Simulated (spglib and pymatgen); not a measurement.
# HfAs structure problem

Consider the following.

```xyz
8
Lattice="3.7867 0.0000 0.0000 -1.8933 3.2794 0.0000 0.0000 0.0000 12.6823" Properties=species:S:1:pos:R:3 pbc="T T T"
Hf     0.0000     2.1863     4.8582
Hf     1.8933     1.0931     7.8241
Hf     1.8933     1.0931    11.1993
Hf     0.0000     2.1863     1.4829
As     1.8933     1.0931     3.1706
As     0.0000     2.1863     9.5117
As     0.0000     0.0000     6.3411
As     0.0000     0.0000     0.0000
```

Question: Find the space group, the conventional cell and the occupied Wyckoff positions.

Answer: Hexagonal, point group 6/mmm, Pearson symbol hP8; the primitive cell holds 8 atoms. Sites, in one of the equivalent choices of origin:

Space group P6₃/mmc (No. 194); a = 3.7867 Å, b = 3.7867 Å, c = 12.6823 Å, α = 90.00°, β = 90.00°, γ = 120.00°

```csv
atom,site,symmetry,x,y,z
Hf,4f,3m.,0.3333,0.6667,0.1169
As,2d,-6m2,0.6667,0.3333,0.2500
As,2a,-3m.,0.0000,0.0000,0.0000
```

Structure: Materials Project mp-9954, relaxed with DFT. By spglib and pymatgen, symprec 0.01 Å.
